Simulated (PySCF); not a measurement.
Gas-phase reaction: SnH2F2 + 2 F ⇌ SnHF3 + HF

Computed with PySCF and rigid-rotor harmonic-oscillator thermochemistry at 1 bar. † marks an energy on the PBE0/def2-TZVP geometry and frequencies. MP2 and CCSD(T) freeze the core. Open shells (unrestricted): F (multiplicity 2, electronic degeneracy 6); the rest are closed-shell singlets. Spin-orbit splitting is ignored; it lowers the true energy and changes the entropy of F. Sn: scalar-relativistic def2 core potential, no spin-orbit coupling. SnH2F2, SnHF3: computed as isolated molecules; such fragments, hydroxides, amides, oligomers or adducts are transient or little studied in the gas. MP2 isn't extrapolated to the basis-set limit; its ΔH°(298 K) is -716.0 kJ in def2-SVP and -773.1 kJ in def2-TZVPP. CCSD(T) isn't extrapolated to the basis-set limit; its ΔH°(298 K) is -658.9 kJ in def2-SVP and -713.6 kJ in def2-TZVPP. The harmonic model lacks anharmonicity and excited electronic states, which grow with temperature; levels with a mode under 35 cm⁻¹ are left out.

ΔH° and ΔS° at 298 K: BLYP/def2-TZVP† -734 kJ, -127 J/K; CCSD(T)/def2-SVP† -659 kJ, -127 J/K; CCSD(T)/def2-TZVPP† -714 kJ, -127 J/K; M06-2X/def2-TZVP† -736 kJ, -127 J/K; MP2/def2-TZVPP† -773 kJ, -127 J/K.

With the heat capacities included, give log10 K (1 bar) at 600, 800, 1000, 1400, 1800 K from BLYP/def2-TZVP†, CCSD(T)/def2-SVP†, CCSD(T)/def2-TZVPP†, M06-2X/def2-TZVP†, MP2/def2-TZVPP†.


| T (K) | BLYP/def2-TZVP† | CCSD(T)/def2-SVP† | CCSD(T)/def2-TZVPP† | M06-2X/def2-TZVP† | MP2/def2-TZVPP† |
|---|---|---|---|---|---|
| 600 | 57.2 | 50.7 | 55.5 | 57.4 | 60.6 |
| 800 | 41.2 | 36.3 | 39.9 | 41.3 | 43.8 |
| 1000 | 31.6 | 27.7 | 30.5 | 31.7 | 33.6 |
| 1400 | 20.6 | 17.8 | 19.8 | 20.6 | 22.0 |
| 1800 | 14.4 | 12.2 | 13.8 | 14.5 | 15.6 |
